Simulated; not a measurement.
In doubt: masses and optical values from hybrid runs of this build are listed as unsure, which bears on the screening that GW takes from such a start; one-shot GW on d or f shells is unsure, so the values of those runs are not to be relied on.

Rows from a G0W0 calculation on FeI2 (2H monolayer) (G0W0 on HSE06, plane waves, PAW; 3×3×1 mesh, 276 empty bands, screening to 49 eV), in eV. Spin-orbit coupling is left out.

```
row      Σx     Σc     Vxc     Z
  A  -27.72   3.65  -24.60  0.74
  B  -16.94  -4.79  -22.87  0.72
```

Which rows are filled states and which are empty ones, and how can one tell?

Filled: A. Empty: B. The sign of Σc tells: for a filled state bare exchange, which holds its interaction with itself, lies below Vxc (Σx − Vxc is -3.1 eV or lower here) and screening gives part back as a positive Σc. For an empty state Σx lies above Vxc (+5.9 eV or more) and the Coulomb hole leaves Σc negative.

Cost of the run (G0W0, HSE06, FeI2, 3 atoms, k-mesh 3×3×1, cutoff 420 eV, 276 empty bands, screening cutoff 49 eV, contour deformation): 2.2 min of wall time on 4 threads of Arm Neoverse V2, shared host.

[Paths, hosts, dates, memory and timing lines, banners, echoed tables and standing remarks are left out of the program output.]

[Logs are printed without paths, hosts, clocks, repeated set-up lines and the standing remarks that a program may print on its own settings, such as how far it seeks lower states.]

[Runs of the session that timed out or met a known fault of the program may be left out.]

[Cells called generated may have been cut or substituted from an entry of the Crystallography Open Database or the Materials Project.]

[Hosts, paths, dates, database ids (printed as entryN), source tags and the programs' standing remarks are cut or masked in the printed files.]
